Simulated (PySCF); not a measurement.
2,3-dichlorobuta-1,3-diene (C4H4Cl2), SMILES ClC(C(Cl)=C)=C.

Coordinates come from a B3LYP-D3(BJ)/def2-SVP optimisation. The values are those of a single conformer.

Computed with ωB97X/def2-TZVP in PySCF.

Symmetry labels are those of the subgroup C2h that the program uses (full group C2h).

Computed valence orbital energies around the gap with their symmetry:
| orbital | symmetry | energy (eV) |
|---|---|---|
| HOMO−7 | Bu | -14.36 |
| HOMO−6 | Au | -14.31 |
| HOMO−5 | Ag | -13.20 |
| HOMO−4 | Bg | -12.66 |
| HOMO−3 | Bu | -12.09 |
| HOMO−2 | Ag | -11.37 |
| HOMO−1 | Au | -10.59 |
| HOMO | Bg | -9.54 |
| LUMO | Au | 0.46 |
| LUMO+1 | Bu | 2.40 |
| LUMO+2 | Bg | 3.44 |
| LUMO+3 | Ag | 3.50 |
